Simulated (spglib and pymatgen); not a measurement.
## Nd$_{3}$FeO$_{6}$: one structure

This cell was written in a non-standard basis with a shifted origin.

```xyz
20
Lattice="0.8308 7.7315 -4.9259 4.7101 5.5972 0.9791 3.7188 -2.5414 -3.3616" Properties=species:S:1:pos:R:3 pbc="T T T"
Fe     5.5541     4.8448    -2.8771
Fe     3.0965     9.5726    -4.4716
Nd     4.3833     4.8388     0.2289
Nd     4.1860     6.4373    -5.8960
Nd     6.9985     8.8183    -4.9973
Nd     4.7033     7.8170    -1.6685
Nd     3.6753     1.6839    -2.8676
Nd     2.2173     5.2128    -2.8624
O      1.9209     2.9952    -3.6460
O      2.1863     5.4647    -5.2193
O      6.5685     3.9164    -4.1633
O      6.0753     1.1642    -2.6180
O      4.1982     3.8449    -2.0228
O      4.4544     6.2293    -3.5420
O      4.5439     8.8187    -5.4108
O      4.0071     1.8160    -5.1450
O      6.3195     5.7207    -1.3732
O      6.6499     6.5113    -6.0248
O      4.1748    -0.8625    -3.4673
O      4.2724     4.2854    -6.7183
```

Q: Reduce this cell to its standard setting and name the space group.

A: Orthorhombic, point group mm2, Pearson symbol oS40; the primitive cell holds 20 atoms. Sites, in one of the equivalent choices of origin:

Space group Cmc2₁ (No. 36); a = 9.2049 Å, b = 11.5396 Å, c = 5.6203 Å, α = β = γ = 90.00°

```json
[
 {"atom": "Nd", "site": "8b", "symmetry": "1", "x": "0.1926", "y": "0.3939", "z": "0.4675"},
 {"atom": "Nd", "site": "4a", "symmetry": "m..", "x": "0.0000", "y": "0.1041", "z": "0.4236"},
 {"atom": "Fe", "site": "4a", "symmetry": "m..", "x": "0.0000", "y": "0.6910", "z": "0.4996"},
 {"atom": "O", "site": "4a", "symmetry": "m..", "x": "0.0000", "y": "0.7162", "z": "0.1686"},
 {"atom": "O", "site": "4a", "symmetry": "m..", "x": "0.0000", "y": "0.4589", "z": "0.1400"},
 {"atom": "O", "site": "8b", "symmetry": "1", "x": "0.1542", "y": "0.2397", "z": "0.1697"},
 {"atom": "O", "site": "8b", "symmetry": "1", "x": "0.1597", "y": "0.0132", "z": "0.6967"}
]
```

Coordinates from mp-1186277 of the Materials Project (computed, not measured). (spglib and pymatgen; tolerance 0.01 Å.)
